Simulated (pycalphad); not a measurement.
An equivalent pycalphad script:

```python
from pycalphad import Database, equilibrium, calculate, variables as v
import numpy as np
db = Database('COST507.tdb')
comps = ['ZN', 'AL', 'VA']
phases = ['FCC_A1', 'HCP_ZN', 'LIQUID']
eq = equilibrium(db, comps, phases, {v.X('AL'): 0.0076, v.T: np.arange(850, 299, -20), v.P: 101325, v.N: 1}, output=['HM', 'SM'])
```

Computed with pycalphad from the COST 507 light-alloy database (1999), at 1 atm. The data set is of 1999 and partly superseded. Amounts are mole fractions of atoms. Kinetics are ignored, which matters at the lower temperatures.

Results at three of the temperatures:

```
T = 630.00 K, P = 101325 Pa, N = 1 mol of atoms
G = -29924 J/mol, H = 9146 J/mol, S = 62.01 J/(mol K)  (SER reference)
chemical potentials (J/mol): Zn -29931, Al -29008
phase             fraction      x(Zn)      x(Al)
HCP_ZN              1.0000     0.9924     0.0076
```

```
T = 490.00 K, P = 101325 Pa, N = 1 mol of atoms
G = -21718 J/mol, H = 5224 J/mol, S = 54.98 J/(mol K)  (SER reference)
chemical potentials (J/mol): Zn -21765, Al -15600
phase             fraction      x(Zn)      x(Al)
HCP_ZN              1.0000     0.9924     0.0076
```

```
T = 350.00 K, P = 101325 Pa, N = 1 mol of atoms
G = -14646 J/mol, H = 1345 J/mol, S = 45.69 J/(mol K)  (SER reference)
chemical potentials (J/mol): Zn -14681, Al -10046
phase             fraction      x(Zn)      x(Al)
HCP_ZN              0.9930     0.9993   0.000674
FCC_A1              0.0070     0.0131     0.9869
```

Changes of the phase set, refined by bisection:

```
T (K)     phases above     phases below
-----  ---------------  ---------------
689.9           LIQUID  HCP_ZN + LIQUID
683.6  HCP_ZN + LIQUID           HCP_ZN
485.8           HCP_ZN  FCC_A1 + HCP_ZN
```

FCC_A1 is fcc; HCP_ZN is hcp (Zn).
